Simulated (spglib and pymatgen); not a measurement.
An unreduced description of a crystal follows.

```xyz
4
Lattice="0.0000 3.0001 4.1765 0.0000 -3.0001 4.1765 3.0001 -3.0001 0.0000" Properties=species:S:1:pos:R:3 pbc="T T T"
Al     1.0420     0.8249     2.8635
Al     1.0420    -2.1753     2.8635
Mg     2.5421    -0.6752     4.9517
Mg     2.5421    -3.6753     4.9517
```

Find the space group, the conventional cell and the occupied Wyckoff positions.

Tetragonal, point group 4/mmm, Pearson symbol tP2; the primitive cell holds 2 atoms. Sites, in one of the equivalent choices of origin:

Space group P4/mmm (No. 123); a = b = 3.000 Å, c = 4.176 Å, α = β = γ = 90.00°

| atom | site | symmetry | x | y | z |
|---|---|---|---|---|---|
| Mg | 1d | 4/mmm | 0.5000 | 0.5000 | 0.5000 |
| Al | 1a | 4/mmm | 0.0000 | 0.0000 | 0.0000 |

Coordinates from mp-1039141 of the Materials Project (computed, not measured). Worked out with spglib and pymatgen to 0.01 Å.
